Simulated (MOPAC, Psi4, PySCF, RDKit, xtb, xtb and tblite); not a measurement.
Two geometries of SMILES c1c(ccc(C#C)c1)O, relaxed at GFN2-xTB with one dihedral held; other torsions can differ between them too.

Structure A

```
15

C     -3.1522    -0.8656     1.5035
C     -2.1026    -0.5600     1.0073
C     -0.8655    -0.1993     0.4214
C     -0.0563    -1.1695    -0.1693
C      1.1450    -0.8147    -0.7484
C      1.5676     0.5096    -0.7228
O      2.7800     0.8358    -1.2859
C      0.7556     1.4838    -0.1501
C     -0.4487     1.1318     0.4238
H     -4.0689    -1.1329     1.9378
H     -0.3836    -2.1986    -0.1817
H      1.7811    -1.5563    -1.2065
H      2.6604     1.4730    -1.9968
H      1.0792     2.5152    -0.1531
H     -1.0772     1.8852     0.8756
```

Structure B

```
15

C      3.1780    -0.8511     1.4832
C      2.1221    -0.5526     0.9963
C      0.8762    -0.2006     0.4234
C      0.0710    -1.1766    -0.1632
C     -1.1446    -0.8320    -0.7185
C     -1.5718     0.4909    -0.6962
O     -2.7605     0.8452    -1.3054
C     -0.7709     1.4677    -0.1156
C      0.4454     1.1257     0.4400
H      4.1014    -1.1113     1.9077
H      0.4066    -2.2032    -0.1801
H     -1.7717    -1.5803    -1.1801
H     -3.4920     0.7765    -0.6845
H     -1.1098     2.4930    -0.1130
H      1.0708     1.8823     0.8905
```

Question: Which is lower in energy at the level Psi4 with PBE0-D3(BJ)/def2-SVP // GFN2-xTB, and by how much?

Answer: A is lower, by 4.92 kJ/mol (dihedral C5–C6–O7–H13: 120° in A, 90° in B).

E(B) − E(A) in kJ/mol at the other levels, on the same two geometries: GFN2-xTB (xtb and tblite) 5.81; MMFF94 // GFN2-xTB (RDKit) 5.12; PBE0/def2-SVP // GFN2-xTB (Psi4) 4.91; PBE/def2-SVP // GFN2-xTB (Psi4) 5.86; PBE-D3(BJ)/def2-SVP // GFN2-xTB (Psi4) 5.89; UFF // GFN2-xTB (RDKit) 8.81; PM7, restricted, heats of formation // GFN2-xTB (MOPAC) 2.73; AM1, restricted, heats of formation // GFN2-xTB (MOPAC) 2.24; GFN1-xTB // GFN2-xTB (xtb) 4.28; restricted B3LYP/6-31G*, spherical d, density fitting // GFN2-xTB (PySCF) 4.36; restricted Hartree-Fock/3-21G, density fitting // GFN2-xTB (PySCF) 1.89; restricted Hartree-Fock/6-31G*, spherical d, density fitting // GFN2-xTB (PySCF) 2.57; restricted BP86/6-31G*, spherical d, density fitting // GFN2-xTB (PySCF) 5.23.
